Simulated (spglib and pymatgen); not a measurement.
Y2MnCrO6 in P2₁/c

Space group P2₁/c (No. 14); a = 7.624 Å, b = 5.335 Å, c = 5.716 Å, α = γ = 90.00°, β = 90.44°

```json
[
 {"atom": "Y", "site": "4e", "symmetry": "1", "x": "0.2502", "y": "0.4810", "z": "0.0733"},
 {"atom": "Mn", "site": "2b", "symmetry": "-1", "x": "0.5000", "y": "0.5000", "z": "0.5000"},
 {"atom": "Cr", "site": "2a", "symmetry": "-1", "x": "0.0000", "y": "0.0000", "z": "0.0000"},
 {"atom": "O", "site": "4e", "symmetry": "1", "x": "0.0578", "y": "0.1923", "z": "0.3030"},
 {"atom": "O", "site": "4e", "symmetry": "1", "x": "0.4433", "y": "0.2036", "z": "0.3205"},
 {"atom": "O", "site": "4e", "symmetry": "1", "x": "0.7504", "y": "0.1153", "z": "0.0412"}
]
```

Problem. Generate every atomic position in the conventional cell.

Solution. 20 atoms, in fractional coordinates:

```json
[
 {"atom": "Y", "x": "0.2502", "y": "0.0190", "z": "0.5733"},
 {"atom": "Y", "x": "0.2502", "y": "0.4810", "z": "0.0733"},
 {"atom": "Y", "x": "0.7498", "y": "0.5190", "z": "0.9267"},
 {"atom": "Y", "x": "0.7498", "y": "0.9810", "z": "0.4267"},
 {"atom": "Mn", "x": "0.5000", "y": "0.0000", "z": "0.0000"},
 {"atom": "Mn", "x": "0.5000", "y": "0.5000", "z": "0.5000"},
 {"atom": "Cr", "x": "0.0000", "y": "0.0000", "z": "0.0000"},
 {"atom": "Cr", "x": "0.0000", "y": "0.5000", "z": "0.5000"},
 {"atom": "O", "x": "0.0578", "y": "0.1923", "z": "0.3030"},
 {"atom": "O", "x": "0.0578", "y": "0.3077", "z": "0.8030"},
 {"atom": "O", "x": "0.9422", "y": "0.6923", "z": "0.1970"},
 {"atom": "O", "x": "0.9422", "y": "0.8077", "z": "0.6970"},
 {"atom": "O", "x": "0.4433", "y": "0.2036", "z": "0.3205"},
 {"atom": "O", "x": "0.4433", "y": "0.2964", "z": "0.8205"},
 {"atom": "O", "x": "0.5567", "y": "0.7036", "z": "0.1795"},
 {"atom": "O", "x": "0.5567", "y": "0.7964", "z": "0.6795"},
 {"atom": "O", "x": "0.2496", "y": "0.6153", "z": "0.4588"},
 {"atom": "O", "x": "0.2496", "y": "0.8847", "z": "0.9588"},
 {"atom": "O", "x": "0.7504", "y": "0.1153", "z": "0.0412"},
 {"atom": "O", "x": "0.7504", "y": "0.3847", "z": "0.5412"}
]
```

Structure: Materials Project mp-1189214, relaxed with DFT. By spglib and pymatgen, symprec 0.01 Å.
